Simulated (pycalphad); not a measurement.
Effect of Zn content in Sn-Zn

Computed with pycalphad from the COST 507 light-alloy database (1999), at 1 atm. These are 1990s assessments: newer ones move some temperatures and phases. Amounts are mole fractions of atoms.

```
alloy             liquidus (K)  first solid  solidus (K)           phases at 360 K
----------------  ------------  -----------  -----------  ------------------------
Sn-15.4Zn (at.%)           483       HCP_ZN          472  BCT_A5 0.85, HCP_ZN 0.15
Sn-23.1Zn (at.%)           521       HCP_ZN          472  BCT_A5 0.77, HCP_ZN 0.23
Sn-30.8Zn (at.%)           ___       HCP_ZN          472                       ___
Sn-92.4Zn (at.%)           664       HCP_ZN          472  HCP_ZN 0.92, BCT_A5 0.08
```

Q: Complete the blanks.

A: 
- Sn-30.8Zn (at.%), liquidus (K): 552
- Sn-30.8Zn (at.%), phases at 360 K: BCT_A5 0.69, HCP_ZN 0.31

HCP_ZN is hcp (Zn); BCT_A5 is bct (Sn).
